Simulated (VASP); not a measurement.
# HfCoN2 with LDA + U: from relaxation to properties, part 8 of 8

Wanted: the relaxed cell of HfCoN2 and its properties. The cell is invented: it takes the structure of a Materials Project entry for HfTiN2 (space group 166 there), with some of its atoms replaced by other elements, volume scaled by an estimate. It may not be a known or stable phase. Left out of this account: 1 further run (optics: it ended just at its time limit, and its output was not read). The atoms of the start are displaced at random from the sites of a R-3m cell.

VASP 6.6.1, plane waves and PAW; the level of theory is named at each step.

Still holding for the runs below: The cell holds one magnetic atom, so no antiferromagnetic order fits into it. The valence top and the conduction bottom belong to opposite spins.

So far, gap on the k-mesh (eV): step 2 (rough relaxation of the start cell) 1.39; step 4 (single point with fields (LDA + U)) 1.51; step 6 (total and projected DOS (LDA + U)) 1.37; step 7 (volume scan with LDA + U, volume scale 0.94) 1.50; step 8 (volume scan with LDA + U, volume scale 0.96) 1.52.

## 12. Volume scan with LDA + U, volume scale 1.04

Level of this step: LDA, DFT+U (Co d 6.2 eV, Hf d 7 eV), spin-polarised from a ferromagnetic start; plane waves and PAW (Hf_pv, Co, N); invented cell (VASP).

File INCAR:

```
SYSTEM = HfCoN2
PREC = Accurate
ENCUT = 520
EDIFF = 1E-06
NELM = 100
ISMEAR = -1
SIGMA = 0.05
LREAL = .FALSE.
ALGO = Normal
GGA = CA
NBANDS = 22
ISPIN = 2
MAGMOM = 0.055 2.699 0.099 0.099
LDAU = .TRUE.
LDAUTYPE = 2
LDAUL = 2 2 -1
LDAUU = 7 6.2 0
LDAUJ = 0 0 0
LDAUPRINT = 1
LASPH = .TRUE.
LMAXMIX = 4
LORBIT = 11
LWAVE = .FALSE.
LCHARG = .FALSE.
KPAR = 2
ISIF = 2
```

File POSCAR:

```
HfCoN2
1.0
    1.6280084402      0.9399311094      4.9524295577
   -1.6280084402      0.9399311094      4.9524295577
    0.0000000000     -1.8798622187      4.9524295577
Hf Co N
1 1 2
Direct
    0.5000000000      0.5000000000      0.5000000000
    0.0000000000      0.0000000000      0.0000000000
    0.7506245350      0.7506245350      0.7506245350
    0.2493754650      0.2493754650      0.2493754650
```

File KPOINTS:

```
Automatic mesh
0
Gamma
7 7 7
0 0 0
```

The projector-augmented-wave data sets are Hf_pv, Co and N (LDA family, release 64).

The run is started by

```
> mpirun -np 2 vasp_std
```

The log of the run:

```text
[... set-up lines as in an earlier step ...]
 entering main loop
       N       E                     dE             d eps       ncg     rms          rms(c)
DAV:   1     0.190782190883E+03    0.19078E+03   -0.14157E+04  3904   0.140E+03
DAV:   2    -0.206045766601E+02   -0.21139E+03   -0.19558E+03  4160   0.344E+02
DAV:   3    -0.388013411930E+02   -0.18197E+02   -0.17760E+02  4808   0.999E+01
DAV:   4    -0.392436784024E+02   -0.44234E+00   -0.44117E+00  4522   0.158E+01
[...]
DAV:  22    -0.329899357793E+02   -0.67610E-05   -0.46786E-04  5856   0.275E-01    0.160E-02
DAV:  23    -0.329899524561E+02   -0.16677E-04   -0.67204E-05  5194   0.890E-02    0.109E-02
DAV:  24    -0.329899525542E+02   -0.98067E-07   -0.36222E-06  3840   0.248E-02
   1 F= -.32989953E+02 E0= -.32989953E+02  d E =-.118663E-07  mag=     3.0003
```

It took 4.7 min on 2 MPI ranks of AMD EPYC 7R43, shared host; peak memory 0.47 GiB.

OUTCAR, selected parts (step 12):

```text
  Total       -2.5089567     -2.5089567     -2.0488987      0.0000000     -0.0000000     -0.0000000
  in kB      -88.4059552    -88.4059548    -72.1952866      0.0000000     -0.0000000     -0.0000000
  external PRESSURE =     -83.0023989 kB  Pullay stress =       0.0000000 kB

 POSITION                                       TOTAL-FORCE (eV/Angst)
 -----------------------------------------------------------------------------------
      0.00000      0.00000      7.42864         0.000000      0.000000      0.000000
      0.00000      0.00000      0.00000        -0.000000      0.000000      0.000000
      0.00000      0.00000     11.15225        -0.000000      0.000000      0.280410
      0.00000      0.00000      3.70504        -0.000000     -0.000000     -0.280410
 -----------------------------------------------------------------------------------
    total drift:                               -0.000000     -0.000000      0.000000

  FREE ENERGIE OF THE ION-ELECTRON SYSTEM (eV)
  ---------------------------------------------------
  free  energy   TOTEN  =       -32.9899525542 eV

  energy  without entropy=      -32.9899525423  energy(sigma->0) =      -32.98995255

 magnetization (x)
# of ion       s       p       d       tot
------------------------------------------
    1        0.007   0.017   0.027   0.051
    2        0.012   0.012   2.685   2.709
    3        0.014   0.080   0.000   0.094
    4        0.014   0.080   0.000   0.094
--------------------------------------------------
tot          0.047   0.190   2.711   2.948

[... 1 part as in an earlier step ...]

[... 2 further parts left out ...]
[key lines of the parts left out:]
E-fermi :   7.3245
```

The pressure falls from -4.28 to -8.30 GPa.

The run ends at a pressure of -8.30 GPa, with forces up to 0.28 eV/Å.

## 13. Volume scan with LDA + U, volume scale 1.06

A prediction first. A parabola through the 6 pressures of evenly scaled cells so far, P = 0.14 -233.6 t +481 t² GPa with t = ln(V/V₁) and V₁ the volume at scale 1, gives -11.85 GPa at t = +0.0583.

INCAR is that of step 12.

File POSCAR:

```
HfCoN2
1.0
    1.6383782002      0.9459180931      4.9839745455
   -1.6383782002      0.9459180931      4.9839745455
    0.0000000000     -1.8918361862      4.9839745455
Hf Co N
1 1 2
Direct
    0.5000000000      0.5000000000      0.5000000000
    0.0000000000      0.0000000000      0.0000000000
    0.7506245350      0.7506245350      0.7506245350
    0.2493754650      0.2493754650      0.2493754650
```

KPOINTS is that of step 12.

The run is started by

```
> mpirun -np 2 vasp_std
```

The log of the run:

```text
[... set-up lines as in an earlier step ...]
 entering main loop
       N       E                     dE             d eps       ncg     rms          rms(c)
DAV:   1     0.188406208583E+03    0.18841E+03   -0.14159E+04  3872   0.139E+03
DAV:   2    -0.204828262183E+02   -0.20889E+03   -0.19390E+03  4164   0.341E+02
DAV:   3    -0.387158897485E+02   -0.18233E+02   -0.17759E+02  4814   0.992E+01
DAV:   4    -0.391647497952E+02   -0.44886E+00   -0.44772E+00  4522   0.158E+01
[...]
DAV:  25    -0.329355001352E+02   -0.84757E-05   -0.27501E-05  5974   0.683E-02    0.121E-02
DAV:  26    -0.329355018862E+02   -0.17510E-05   -0.18681E-05  5630   0.550E-02    0.436E-03
DAV:  27    -0.329355017391E+02    0.14704E-06   -0.66235E-06  4314   0.462E-02
   1 F= -.32935502E+02 E0= -.32935502E+02  d E =-.120774E-07  mag=     2.9997
```

It took 5 min on 2 MPI ranks; peak memory 0.47 GiB; 10 min of CPU time.

Parts of OUTCAR (step 13):

```text
  Total       -3.6885555     -3.6885555     -3.0013334      0.0000000      0.0000000      0.0000000
  in kB     -127.5181909   -127.5181904   -103.7600255      0.0000000      0.0000000      0.0000000
  external PRESSURE =    -119.5988023 kB  Pullay stress =       0.0000000 kB

 POSITION                                       TOTAL-FORCE (eV/Angst)
 -----------------------------------------------------------------------------------
      0.00000      0.00000      7.47596        -0.000000     -0.000000     -0.000000
      0.00000      0.00000      0.00000         0.000000     -0.000000     -0.000000
      0.00000      0.00000     11.22328         0.000000     -0.000000      0.410824
      0.00000      0.00000      3.72864         0.000000      0.000000     -0.410824
 -----------------------------------------------------------------------------------
    total drift:                               -0.000000     -0.000000      0.000000

  FREE ENERGIE OF THE ION-ELECTRON SYSTEM (eV)
  ---------------------------------------------------
  free  energy   TOTEN  =       -32.9355017391 eV

  energy  without entropy=      -32.9355017270  energy(sigma->0) =      -32.93550173

 magnetization (x)
# of ion       s       p       d       tot
------------------------------------------
    1        0.007   0.016   0.026   0.050
    2        0.013   0.012   2.689   2.714
    3        0.013   0.078   0.000   0.091
    4        0.013   0.078   0.000   0.091
--------------------------------------------------
tot          0.046   0.185   2.715   2.946

[... 1 part as in an earlier step ...]

[... 2 further parts left out ...]
[key lines of the parts left out:]
E-fermi :   7.1327
```

The pressure falls from -8.30 to -11.96 GPa. The parabola predicted -11.85 GPa, +0.11 GPa off.

## 14. Side by side

Times are for 2 MPI ranks of AMD EPYC 7R43, shared host. Results by setting:

```tsv
no.	volume scale	energy above the lowest point (meV/atom)	pressure (GPa)	gap on the k-mesh (eV)	time	memory (GiB)
1	0.94	32.89	16.44	1.503	3.2 min	0.44
2	0.96	14.39	10.47	1.519	3.2 min	0.44
3	0.98	3.68	5.036	1.516	3.1 min	0.44
4	1	0	0.1422	1.513	3.6 min	0.44
5	1.02	2.67	-4.282	1.509	4.4 min	0.46
6	1.04	11.09	-8.300	1.504	4.7 min	0.47
7	1.06	24.71	-11.96	1.499	5 min	0.47
```

## 15. Fit for LDA + U

This step: Birch-Murnaghan fit, LDA, DFT+U (Co d 6.2 eV, Hf d 7 eV); plane waves and PAW; invented cell (VASP 6.6.1).

This step runs nothing: it gathers the runs above.

Numbers from this step:

```yaml
pressure_derivative_of_the_bulk_modulus: 4.062
r_m_s_error_of_the_fit: 7.57e-7 eV/atom
minimum_inside_the_sampled_range: yes
bulk_modulus: 231.5 GPa
equilibrium_volume_of_the_fit: 10.94 Å³/atom
```

Table of energy above the fitted minimum by volume:

```tsv
volume (Å³/atom)	energy above the fitted minimum (eV/atom)
10.274	0.0329
10.493	0.0144
10.712	0.00369
10.930	1.3e-5
11.149	0.00269
11.367	0.0111
11.586	0.0247
```

The fitted volume lies +0.08 % from the relaxed one. The atoms bear forces along the scan, since they were held; freeing them would lower the modulus.

## 16. Results

- relaxed volume: 10.94 Å³/atom
- relaxed conventional cell a, b, c: 3.214, 3.214, 14.664 Å; angles 90.0, 90.0, 120.0°
- space group after relaxing, within 0.02 Å (lengths above averaged to it): R-3m (No. 166)
- moment of the cell (7×7×7 mesh): 3 μB
- largest site moment (7×7×7 mesh): 2.70 μB on Co2
- band gap: 1.38 eV, between opposite spins
- gap among the points of the DOS mesh alone, an upper bound: 1.37 eV
- bulk modulus from the fit: 231 GPa
- volume from the fit: 10.9 Å³/atom

What this shows: With LDA + U, HfCoN2 relaxes to 10.94 Å³/atom in space group R-3m, has a gap of 1.38 eV between states of opposite spin, keeps moments of up to 2.70 μB (7×7×7 mesh) and has a bulk modulus of 231 GPa at fixed shape and positions, an upper bound. Bands along the symmetry lines (LDA + U), spin up: The path shows an indirect gap of 2.33 eV (valence top between Γ and X, conduction bottom at F). The least direct gap is 3.28 eV. Bands along the symmetry lines (LDA + U), spin down: The path shows an indirect gap of 1.65 eV (valence top at Γ, conduction bottom at F). The least direct gap is 2.20 eV. Spin-orbit coupling is left out, and with elements this heavy it would split and shift bands near the edges, and it can change the kind of a small gap. Only the typed magnetic starts were tried, so the magnetic ground state may differ and with it the other results. No search among competing phases was made. All values are for a static lattice at zero temperature.

[Lines on the potential files, build, host, timing and source positions are cut from VASP's logs without a mark.]

[Logs are printed without paths, hosts, clocks, repeated set-up lines and the standing remarks that a program may print on its own settings, such as how far it seeks lower states.]

[Hosts, paths, dates, database ids (printed as entryN), source tags and the programs' standing remarks are cut or masked in the printed files.]

[A measured line is paired with the nearest computed mode of its activity, which favours agreement.]

[In band tables of VASP the shares of atoms and orbitals are scaled to a sum of 1 inside the atoms' spheres.]
